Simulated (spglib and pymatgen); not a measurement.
A powder of LaCrGe3 is hexagonal.

Simulated powder pattern, Cu Kα, λ = 1.54184 Å (kinematic, ideal powder, no thermal factors, no anomalous dispersion; the 18 strongest lines at most, above 1 %, up to 2θ = 90°):

| 2θ (°) | I/Imax (%) |
|---|---|
| 28.92 | 21 |
| 29.94 | 33 |
| 33.52 | 10 |
| 34.42 | 24 |
| 36.83 | 100 |
| 44.84 | 6.9 |
| 45.55 | 33 |
| 47.49 | 13 |
| 53.66 | 8.2 |
| 57.76 | 27 |
| 59.92 | 16 |
| 62.22 | 7.2 |
| 65.88 | 5.0 |
| 68.42 | 11 |
| 70.96 | 7.7 |
| 72.45 | 9.2 |
| 85.60 | 9.2 |
| 88.02 | 5.7 |

Assign Miller indices and find the cell.

Centring P, a = b = 6.175 Å, c = 5.968 Å, α = β = 90.00°, γ = 120.00°. Lines: 28.92° (1 1 -2 0), 29.94° (0002), 33.52° (2 0 -2 0), 34.42° (1 0 -1 2), 36.83° (2 0 -2 1), 44.84° (2 1 -3 0), 45.55° (2 0 -2 2), 47.49° (2 1 -3 1), 53.66° (3 0 -3 1), 57.76° (2 0 -2 3), 59.92° (2 2 -4 0), 62.22° (0004), 65.88° (2 1 -3 3), 68.42° (2 2 -4 2), 70.96° (3 1 -4 2), 72.45° (4 0 -4 1), 85.60° (3 2 -5 2), 88.02° (4 0 -4 3). The structure behind the pattern has space group P6₃/mmc (No. 194); the lines alone need not fix it.

Coordinates from mp-13005 of the Materials Project (computed, not measured). By spglib and pymatgen, symprec 0.01 Å.
